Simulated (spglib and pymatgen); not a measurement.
**In2Ge2O7: a form to analyse**

In$_{2}$Ge$_{2}$O$_{7}$: cubic, a = 9.7405 Å, b = 9.7405 Å, c = 9.7405 Å, α = 90.00°, β = 90.00°, γ = 90.00°.

**Question.** Compute d for (2 -2 3) and (-1 -1 2) and their interplanar angle.

**Answer.** d(2 -2 3) = 2.362 Å, d(-1 -1 2) = 3.977 Å, angle between normals 53.6°; both lie in the zone [-1 -7 -4].

**Question.** Give the spacings of the planes (-1 -1 3) and (3 0 -1) and the angle between them.

**Answer.** d(-1 -1 3) = 2.937 Å, d(3 0 -1) = 3.080 Å, angle between normals 124.9°; both lie in the zone [183].

**Question.** Compute d for (-1 3 -1) and (021) and their interplanar angle.

**Answer.** d(-1 3 -1) = 2.937 Å, d(021) = 4.356 Å, angle between normals 47.6°; both lie in the zone [5 1 -2].

The structure is the DFT-relaxed one (GGA, GGA+U or r2SCAN) of Materials Project entry mp-1190319. (spglib and pymatgen; tolerance 0.01 Å.)
